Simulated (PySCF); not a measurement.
Gas-phase reaction: SiCl₂ + HCl ⇌ SiHCl₃

Computed with PySCF (xtb for GFN2) and rigid-rotor harmonic-oscillator thermochemistry at 1 bar. Table values come from the NASA 1993 polynomials. † marks an energy on the PBE0/def2-TZVP geometry and frequencies; other levels use their own. MP2 and CCSD(T) freeze the core. 6-31G* has spherical d functions here. All species are closed-shell singlets. B3LYP is the form with VWN-RPA correlation. MP2 isn't extrapolated to the basis-set limit. CCSD(T) isn't extrapolated to the basis-set limit. The table's entry may be an old estimate for SiCl₂, SiHCl₃ (not checked at source).

| level | ΔH°(298 K), kJ |
|---|---|
| table | -235.3 |
| B3LYP/6-31G* | -209.9 |
| B3LYP/def2-TZVP† | (withheld) |
| BLYP/def2-TZVP† | -187.9 |
| CCSD(T)/def2-SVP† | (withheld) |
| GFN2-xTB | -233.8 |
| M06-2X/def2-TZVP† | -232.2 |
| MP2/def2-SVP† | (withheld) |
| PBE/def2-SVP | -213.8 |
| PBE/def2-TZVP† | (withheld) |
| PBE0/def2-SVP† | -230.8 |
| ωB97M-V/def2-TZVP† | -229.3 |

### Question
Complete the blanks.

### Answer

- B3LYP/def2-TZVP†, ΔH°(298 K), kJ: -210.2
- CCSD(T)/def2-SVP†, ΔH°(298 K), kJ: -217.3
- MP2/def2-SVP†, ΔH°(298 K), kJ: -240.1
- PBE/def2-TZVP†, ΔH°(298 K), kJ: -213.9
